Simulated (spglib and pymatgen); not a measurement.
Space group I4/mmm (No. 139); a = 4.233 Å, b = 4.233 Å, c = 11.667 Å, α = 90.00°, β = 90.00°, γ = 90.00°

```tsv
atom	site	symmetry	x	y	z
Ba	2a	4/mmm	0.0000	0.0000	0.0000
Cu	4d	-4m2	0.0000	0.5000	0.2500
As	4e	4mm	0.0000	0.0000	0.3569
```

Question: Which lines does a powder of this crystal give with neutron radiation (λ = 1.5401 Å)?

Answer: Simulated powder pattern, neutron, λ = 1.5401 Å (kinematic, ideal powder, no thermal factors, coherent scattering alone; the 30 strongest lines at most, above 1 %, up to 2θ = 90°):

```
2θ (°)  d (Å)  I/Imax (%)       hkl
------  -----  ----------  --------
15.17   5.833          54     (002)
22.32   3.979         5.6     (101)
29.81   2.993         1.3     (110)
30.62   2.917         5.9     (004)
31.20   2.864          87     (103)
33.61   2.663          81     (112)
42.67   2.117          97     (200)
43.26   2.089          82     (114)
44.28   2.043         9.9     (105)
45.54   1.990          27     (202)
48.67   1.869         2.6     (211)
53.43   1.713         8.8     (204)
53.79   1.702          66     (213)
56.36   1.631          89     (116)
59.54   1.551         6.4     (107)
61.93   1.497          52     (220)
63.17   1.470          11     (215)
63.74   1.458          18     (008)
64.17   1.450          16     (222)
70.66   1.332         5.8     (224)
70.98   1.326          22     (303)
72.34   1.305          46     (312)
75.99   1.251         9.2     (217)
76.82   1.239         4.7     (109)
78.53   1.217          67     (314)
79.25   1.207         4.2     (305)
79.77   1.201          54     (208)
82.60   1.167         8.0  (0 0 10)
86.49   1.124          35     (323)
88.59   1.103         100     (316)
```

The structure is the DFT-relaxed one (GGA, GGA+U or r2SCAN) of Materials Project entry mp-9247. Analysis: spglib and pymatgen, 0.01 Å.
